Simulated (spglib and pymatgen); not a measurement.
Space group Cmce (No. 64); a = 20.6672 Å, b = 6.8656 Å, c = 15.6149 Å, α = 90.00°, β = 90.00°, γ = 90.00°

```json
[
 {"atom": "K", "site": "16g", "symmetry": "1", "x": "0.1667", "y": "0.2672", "z": "0.3246"},
 {"atom": "K", "site": "8f", "symmetry": "m..", "x": "0.0000", "y": "0.2403", "z": "0.1777"},
 {"atom": "Na", "site": "8d", "symmetry": "2..", "x": "0.0814", "y": "0.0000", "z": "0.0000"},
 {"atom": "Na", "site": "8d", "symmetry": "2..", "x": "0.2452", "y": "0.0000", "z": "0.0000"},
 {"atom": "Sn", "site": "8d", "symmetry": "2..", "x": "0.4114", "y": "0.0000", "z": "0.0000"},
 {"atom": "As", "site": "16g", "symmetry": "1", "x": "0.1589", "y": "0.2774", "z": "0.1058"},
 {"atom": "As", "site": "8f", "symmetry": "m..", "x": "0.0000", "y": "0.2061", "z": "0.4051"}
]
```

Problem. List the spots of the zero-order Laue zone for the beam along [1 -1 0].

Solution. one of each Friedel pair, out to 0.33 1/Å (kinematic intensities, thin crystal, no double diffraction; above 0.5 % of the strongest):

```
hkl     g (1/Å)  d (Å)  I (%)
------  -------  -----  -----
002       0.128  7.807    100
111       0.166  6.013     40
1 1 -1    0.166  6.013     40
112       0.200  5.002    0.5
1 1 -2    0.200  5.002    0.5
113       0.246  4.067     18
1 1 -3    0.246  4.067     18
004       0.256  3.904     20
114       0.299  3.349    0.7
1 1 -4    0.299  3.349    0.7
220       0.307  3.258    2.5
221       0.314  3.189     10
2 2 -1    0.314  3.189     10
222       0.333  3.007    2.1
2 2 -2    0.333  3.007    2.1
```

The structure is the DFT-relaxed one (GGA, GGA+U or r2SCAN) of Materials Project entry mp-18447. Analysis: spglib and pymatgen, 0.01 Å.
